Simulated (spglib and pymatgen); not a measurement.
Simulated powder pattern, Co Kα, λ = 1.79026 Å (kinematic, ideal powder, no thermal factors, no anomalous dispersion; the 14 strongest lines at most, above 1 %, up to 2θ = 90°):

```tsv
2θ (°)	I/Imax (%)
32.75	25
35.39	41
42.66	100
43.63	22
44.80	17
44.92	53
45.66	53
46.72	95
48.22	19
51.16	39
53.86	21
55.14	46
59.38	27
63.75	18
```

Question: Pick the candidate that matches the pattern.
A. TiNi, Pmma (No. 51), a = 4.0860 Å, b = 2.8562 Å, c = 4.5868 Å, α = β = γ = 90.00°
B. TiAl3, Pm-3m (No. 221), a = b = c = 3.9557 Å, α = β = γ = 90.00°
C. Ti5As3, Pnma (No. 62), a = 9.8213 Å, b = 7.7364 Å, c = 6.7445 Å, α = β = γ = 90.00°
D. Ti3Si, P4₂/n, origin choice 1 (No. 86), a = b = 10.1294 Å, c = 5.0678 Å, α = β = γ = 90.00°

Answer: C, Ti5As3, Pnma (No. 62), a = 9.8213 Å, b = 7.7364 Å, c = 6.7445 Å, α = β = γ = 90.00°

Other candidates: TiAl3, DFT-relaxed, Materials Project mp-998981; Ti3Si, DFT-relaxed, Materials Project mp-980420; TiNi, DFT-relaxed, Materials Project mp-603347.

Coordinates from mp-1201836 of the Materials Project (computed, not measured). Worked out with spglib and pymatgen to 0.01 Å.
